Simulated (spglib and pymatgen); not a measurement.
Total pair distribution g(r) of the ideal crystal, all pairs weighted alike, broadened by a Gaussian of σ = 0.08 Å:

| r (Å) | g(r) |
|---|---|
| 2.5 | 0.00 |
| 2.6 | 0.01 |
| 2.7 | 0.25 |
| 2.8 | 1.85 |
| 2.9 | 3.47 |
| 3.0 | 3.66 |
| 3.1 | 2.83 |
| 3.2 | 0.93 |
| 3.3 | 0.10 |
| 3.4 | 0.01 |
| 3.5 | 0.16 |
| 3.6 | 1.12 |
| 3.7 | 1.63 |
| 3.8 | 0.50 |
| 3.9 | 0.11 |
| 4.0 | 0.75 |
| 4.1 | 2.40 |
| 4.2 | 2.28 |
| 4.3 | 0.67 |
| 4.4 | 0.80 |
| 4.5 | 1.45 |
| 4.6 | 1.40 |
| 4.7 | 0.69 |
| 4.8 | 0.10 |
| 4.9 | 0.16 |
| 5.0 | 0.88 |
| 5.1 | 1.81 |
| 5.2 | 1.46 |
| 5.3 | 1.39 |
| 5.4 | 1.80 |
| 5.5 | 0.84 |
| 5.6 | 0.21 |
| 5.7 | 0.42 |
| 5.8 | 0.57 |
| 5.9 | 0.36 |
| 6.0 | 0.37 |

Q: To which candidate does the pair distribution belong?
A) ErAgTe2, P-42₁m (No. 113), a = b = 7.1132 Å, c = 4.6240 Å, α = β = γ = 90.00°
B) Er6MnTe2, P-62m (No. 189), a = b = 8.1617 Å, c = 4.1251 Å, α = β = 90.00°, γ = 120.00°
C) Er7(AgTe)2, Imm2 (No. 44), a = 4.0589 Å, b = 15.3517 Å, c = 9.6171 Å, α = β = γ = 90.00°

A: A, ErAgTe2, P-42₁m (No. 113), a = b = 7.1132 Å, c = 4.6240 Å, α = β = γ = 90.00°

Other candidates: Er6MnTe2, DFT-relaxed, Materials Project mp-1078859; Er7(AgTe)2, DFT-relaxed, Materials Project mp-1213175.

Structure: Materials Project mp-12902, relaxed with DFT. By spglib and pymatgen, symprec 0.01 Å.
